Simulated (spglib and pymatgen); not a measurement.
# Li7Si2: a form to analyse

```cif
data_Li28Si8
_chemical_formula_sum 'Li28 Si8'
_space_group_name_H-M_alt 'P 1'
_space_group_IT_number 1
_cell_length_a 8.00545
_cell_length_b 14.84650
_cell_length_c 4.46093
_cell_angle_alpha 90.000
_cell_angle_beta 90.000
_cell_angle_gamma 90.000
loop_
_space_group_symop_operation_xyz
  'x, y, z'
loop_
_atom_site_label
_atom_site_type_symbol
_atom_site_fract_x
_atom_site_fract_y
_atom_site_fract_z
_atom_site_occupancy
Li1 Li 0.00000 0.00000 0.00000 1
Li2 Li 0.50000 0.50000 0.00000 1
Li3 Li 0.50000 0.00000 0.50000 1
Li4 Li 0.00000 0.50000 0.50000 1
Li5 Li 0.12010 0.35610 0.50000 1
Li6 Li 0.87990 0.64390 0.50000 1
Li7 Li 0.62010 0.14390 0.50000 1
Li8 Li 0.37990 0.85610 0.50000 1
Li9 Li 0.23390 0.10170 0.50000 1
Li10 Li 0.76610 0.89830 0.50000 1
Li11 Li 0.73390 0.39830 0.50000 1
Li12 Li 0.26610 0.60170 0.50000 1
Li13 Li 0.41420 0.25750 0.50000 1
Li14 Li 0.58580 0.74250 0.50000 1
Li15 Li 0.91420 0.24250 0.50000 1
Li16 Li 0.08580 0.75750 0.50000 1
Li17 Li 0.32530 0.98660 0.00000 1
Li18 Li 0.67470 0.01340 0.00000 1
Li19 Li 0.82530 0.51340 0.00000 1
Li20 Li 0.17470 0.48660 0.00000 1
Li21 Li 0.11500 0.18900 0.00000 1
Li22 Li 0.88500 0.81100 0.00000 1
Li23 Li 0.61500 0.31100 0.00000 1
Li24 Li 0.38500 0.68900 0.00000 1
Li25 Li 0.29690 0.33470 0.00000 1
Li26 Li 0.70310 0.66530 0.00000 1
Li27 Li 0.79690 0.16530 0.00000 1
Li28 Li 0.20310 0.83470 0.00000 1
Si1 Si 0.39950 0.43570 0.50000 1
Si2 Si 0.60050 0.56430 0.50000 1
Si3 Si 0.89950 0.06430 0.50000 1
Si4 Si 0.10050 0.93570 0.50000 1
Si5 Si 0.44100 0.15350 0.00000 1
Si6 Si 0.55900 0.84650 0.00000 1
Si7 Si 0.94100 0.34650 0.00000 1
Si8 Si 0.05900 0.65350 0.00000 1
```

Find the space group, the conventional cell and the occupied Wyckoff positions.

Orthorhombic, point group mmm, Pearson symbol oP36; the primitive cell holds 36 atoms. Sites, in one of the equivalent choices of origin:

Space group Pbam (No. 55); a = 8.0054 Å, b = 14.8465 Å, c = 4.4609 Å, α = β = γ = 90.00°

```json
[
 {"atom": "Li", "site": "2a", "symmetry": "..2/m", "x": "0.0000", "y": "0.0000", "z": "0.0000"},
 {"atom": "Li", "site": "2d", "symmetry": "..2/m", "x": "0.0000", "y": "0.5000", "z": "0.5000"},
 {"atom": "Li", "site": "4h", "symmetry": "..m", "x": "0.1201", "y": "0.3561", "z": "0.5000"},
 {"atom": "Li", "site": "4h", "symmetry": "..m", "x": "0.2339", "y": "0.1017", "z": "0.5000"},
 {"atom": "Li", "site": "4h", "symmetry": "..m", "x": "0.4142", "y": "0.2575", "z": "0.5000"},
 {"atom": "Li", "site": "4g", "symmetry": "..m", "x": "0.1747", "y": "0.4866", "z": "0.0000"},
 {"atom": "Li", "site": "4g", "symmetry": "..m", "x": "0.1150", "y": "0.1890", "z": "0.0000"},
 {"atom": "Li", "site": "4g", "symmetry": "..m", "x": "0.2969", "y": "0.3347", "z": "0.0000"},
 {"atom": "Si", "site": "4h", "symmetry": "..m", "x": "0.3995", "y": "0.4357", "z": "0.5000"},
 {"atom": "Si", "site": "4g", "symmetry": "..m", "x": "0.4410", "y": "0.1535", "z": "0.0000"}
]
```

The structure is the DFT-relaxed one (GGA, GGA+U or r2SCAN) of Materials Project entry mp-27930. Analysis: spglib and pymatgen, 0.01 Å.
